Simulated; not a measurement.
Level of theory: frozen-core CCSD(T)/def2-TZVPP // PBE0-D4/def2-TZVP.

Input for the program:
```yaml
crystal:
  periodic: [false, false, false]
  atoms:
    - { symbol: O, position_ang: [1.258577, -0.329953, 0.146767] }
    - { symbol: Si, position_ang: [-0.3592, -0.126276, 0.064294] }
    - { symbol: Cl, position_ang: [-0.863763, 1.865966, 0.061639] }
    - { symbol: H, position_ang: [1.802135, 0.021624, -0.560041] }
    - { symbol: H, position_ang: [-0.914275, -0.750898, 1.27874] }
    - { symbol: H, position_ang: [-0.928046, -0.69151, -1.180778] }
basis:
  gaussian: { orbitals: def2-TZVPP }
correlation:
  method: ccsd_t
```

Output:

```
Functional definition: HF
925 factors; integrals over basis functions are off by at most 1.2e-3 eV
mean field evaluation 1: about -22452.3736 eV, gradient 3.5e1 eV
mean field evaluation 2: about -22452.5527 eV, gradient 3.6e1 eV
mean field evaluation 4: about -22454.9838 eV, gradient 2.5e0 eV
mean field evaluation 8: about -22455.0178 eV, gradient 1.8e-1 eV
mean field evaluation 16: about -22453.9296 eV, gradient 2.3e1 eV
mean field -22455.01791892 eV, -825.2066879625 hartree, gradient 3.2e-6 eV, S^2 0.000000; 0 other end points of the search recorded, 0 dependent functions left out
11 core orbitals not correlated
reference -22455.01791892 eV, -825.2066879625 hartree; 10, 10 occupied and 136, 136 virtual orbitals, 925 factors
second order -15.08652630 eV of doubles, -0.00000000 eV of singles
cycle   1  -15.56442863 eV  change   -4.8e-1 eV  update   7.7e-2
cycle   2  -15.91340780 eV  change   -3.5e-1 eV  update   2.2e-2
cycle   3  -15.98353976 eV  change   -7.0e-2 eV  update   1.1e-2
cycle   4  -15.97570676 eV  change    7.8e-3 eV  update   2.2e-3
cycle   5  -15.97526512 eV  change    4.4e-4 eV  update   9.5e-4
cycle   6  -15.97550196 eV  change   -2.4e-4 eV  update   2.6e-4
cycle   7  -15.97537966 eV  change    1.2e-4 eV  update   9.4e-5
cycle   8  -15.97537892 eV  change    7.4e-7 eV  update   2.7e-5
cycle   9  -15.97538261 eV  change   -3.7e-6 eV  update   8.5e-6
perturbative correction -0.57863030 eV, -0.0212642712 hartree
Total energy: -22471.57193183 eV, -825.8150367163 hartree
```

Cost: roughly 50 core-seconds.
